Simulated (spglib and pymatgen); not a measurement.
Data:

```yaml
crystal:
  lattice:
    - [0.00000, 3.90508, 3.90508]
    - [3.90508, 0.00000, 3.90508]
    - [3.90508, 3.90508, 0.00000]
  atoms:
    - { symbol: Cs, position: [0.00000, 0.00000, 0.00000] }
    - { symbol: I, position: [0.50000, 0.50000, 0.50000] }
```

Problem. What is the symmetry of this crystal? Give space group, standard cell and sites.

Solution. Cubic, point group m-3m, Pearson symbol cF8, rock salt structure; the primitive cell holds 2 atoms. Sites, in one of the equivalent choices of origin:

Space group Fm-3m (No. 225); a = 7.8102 Å, b = 7.8102 Å, c = 7.8102 Å, α = 90.00°, β = 90.00°, γ = 90.00°

```
atom  site  symmetry       x       y       z
----  ----  --------  ------  ------  ------
Cs      4a      m-3m  0.0000  0.0000  0.0000
I       4b      m-3m  0.5000  0.5000  0.5000
```

Structure: Materials Project mp-614603, relaxed with DFT. By spglib and pymatgen, symprec 0.01 Å.
